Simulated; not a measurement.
Input:

Input for the program:
```yaml
crystal:
  periodic: [false, false, false]
  atoms:
    - {symbol: Au, position_ang: [0.13394833, 0.00472468, -1.68256168]}
    - {symbol: Au, position_ang: [1.24655215, 0.00104088, 0.71139564]}
    - {symbol: Au, position_ang: [-1.38050048, -0.00576556, 0.97116604]}
basis:
  gaussian:
    orbitals: def2-TZVPP
hamiltonian:
  xc: pbe
magnetization: {spin_polarized: true, initial_magnetization: 1}
correlation: {method: rpa, electrons: outside_noble_gas}
```

Question: What final total energy does it print?

Answer: -405.85097 Eh (RPA@PBE/def2-TZVPP). The basis has 168 functions.

The spin state was set by rule; other spins were not relaxed.
